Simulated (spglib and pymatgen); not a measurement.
Space group R3m, hexagonal axes (No. 160); a = b = 7.0898 Å, c = 25.8095 Å, α = β = 90.00°, γ = 120.00°

| atom | site | symmetry | x | y | z |
|---|---|---|---|---|---|
| Ca | 9b | .m | 0.5082 | 0.0163 | 0.2295 |
| Ca | 9b | .m | 0.3507 | 0.1753 | 0.1173 |
| Ca | 9b | .m | 0.1748 | 0.3497 | 0.3302 |
| Si | 3a | 3m | 0.0000 | 0.0000 | 0.2321 |
| Si | 3a | 3m | 0.0000 | 0.0000 | 0.4447 |
| Si | 3a | 3m | 0.0000 | 0.0000 | 0.0109 |
| O | 9b | .m | 0.5393 | 0.0786 | 0.3248 |
| O | 9b | .m | 0.0818 | 0.5409 | 0.1338 |
| O | 9b | .m | 0.2503 | 0.1251 | 0.2554 |
| O | 3a | 3m | 0.0000 | 0.0000 | 0.3796 |
| O | 3a | 3m | 0.0000 | 0.0000 | 0.7252 |
| O | 3a | 3m | 0.0000 | 0.0000 | 0.0743 |
| O | 3a | 3m | 0.0000 | 0.0000 | 0.1692 |
| O | 3a | 3m | 0.0000 | 0.0000 | 0.5980 |
| O | 3a | 3m | 0.0000 | 0.0000 | 0.8496 |

Task: Which lines does a powder of this crystal give with neutron radiation (λ = 1.5401 Å)?

Result: Simulated powder pattern, neutron, λ = 1.5401 Å (kinematic, ideal powder, no thermal factors, coherent scattering alone; the 30 strongest lines at most, above 1 %, up to 2θ = 90°):

```tsv
2θ (°)	d (Å)	I/Imax (%)	hkl
25.09	3.545	21	(1 1 -2 0)
29.26	3.048	35	(0 2 -2 1)
31.15	2.868	19	(0009)
32.70	2.736	16	(1 1 -2 6)
33.94	2.639	18	(2 0 -2 5)
38.10	2.359	36	(0 2 -2 7)
40.41	2.230	27	(1 1 -2 9)
40.52	2.224	43	(2 0 -2 8)
41.30	2.184	18	(2 1 -3 4)
45.50	1.991	42	(0 3 -3 3)+(3 0 -3 3)
49.25	1.848	18	(3 0 -3 6)+(0 3 -3 6)
51.50	1.772	100	(2 2 -4 0)
55.02	1.667	27	(0 2 -2 13)
55.06	1.666	26	(3 0 -3 9)+(0 3 -3 9)
58.32	1.580	19	(2 0 -2 14)
61.43	1.508	14	(2 2 -4 9)
62.58	1.483	23	(0 3 -3 12)+(3 0 -3 12)
64.48	1.443	16	(1 2 -3 14)
77.04	1.236	15	(3 2 -5 10)
77.18	1.235	15	(2 2 -4 15)
78.71	1.214	14	(4 0 -4 13)
78.75	1.214	17	(1 4 -5 9)+(4 1 -5 9)
81.34	1.182	27	(3 3 -6 0)
81.51	1.180	17	(0 4 -4 14)
82.12	1.172	18	(2 1 -3 19)
84.80	1.142	17	(2 4 -6 4)
85.72	1.132	22	(4 2 -6 5)
87.38	1.115	20	(2 2 -4 18)
89.29	1.096	24	(0 2 -2 22)
89.70	1.092	21	(4 2 -6 8)
```

Coordinates from mp-27917 of the Materials Project (computed, not measured). (spglib and pymatgen; tolerance 0.01 Å.)
